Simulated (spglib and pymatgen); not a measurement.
This cell was written in a non-standard basis with a shifted origin.

```yaml
crystal:
  lattice:
    - [6.58401, 1.23753, 4.02477]
    - [3.30114, -9.13230, -2.59227]
    - [8.41066, -14.66188, -9.25056]
  atoms:
    - { symbol: Cu, position: [0.43224, 0.38537, 0.34547] }
    - { symbol: Cu, position: [0.93224, 0.38537, 0.34547] }
    - { symbol: Cu, position: [0.68224, 0.35317, 0.96828] }
    - { symbol: Cu, position: [0.18224, 0.35317, 0.75486] }
    - { symbol: K, position: [0.18224, 0.88007, 0.78223] }
    - { symbol: K, position: [0.68224, 0.88007, 0.41401] }
    - { symbol: Se, position: [0.68224, 0.86053, 0.61093] }
    - { symbol: Se, position: [0.42756, 0.84807, 0.22130] }
    - { symbol: Se, position: [0.93692, 0.84807, 0.22130] }
    - { symbol: Se, position: [0.92756, 0.84807, 0.00694] }
    - { symbol: Se, position: [0.43692, 0.84807, 0.00694] }
    - { symbol: Se, position: [0.18224, 0.85733, 0.39938] }
    - { symbol: Se, position: [0.68224, 0.85733, 0.81960] }
    - { symbol: Se, position: [0.18224, 0.86053, 0.60485] }
    - { symbol: Ta, position: [0.68224, 0.35369, 0.46964] }
    - { symbol: Ta, position: [0.18224, 0.35369, 0.25298] }
```

### Question
What is the symmetry of this crystal? Give space group, standard cell and sites.

### Answer
Orthorhombic, point group mm2, Pearson symbol oS32; the primitive cell holds 16 atoms. Sites, in one of the equivalent choices of origin:

Space group Ama2 (No. 40); a = 7.815 Å, b = 19.269 Å, c = 5.726 Å, α = β = γ = 90.00°

```csv
atom,site,symmetry,x,y,z
K,4b,m..,0.2500,0.1841,0.2633
Ta,4b,m..,0.2500,0.3917,0.0001
Cu,4b,m..,0.2500,0.3933,0.4999
Cu,4a,..2,0.0000,0.0000,0.5160
Se,4b,m..,0.7500,0.0030,0.2536
Se,4b,m..,0.7500,0.2101,0.2520
Se,8c,1,0.0047,0.1072,0.7473
```

Coordinates from mp-6013 of the Materials Project (computed, not measured). Analysis: spglib and pymatgen, 0.01 Å.
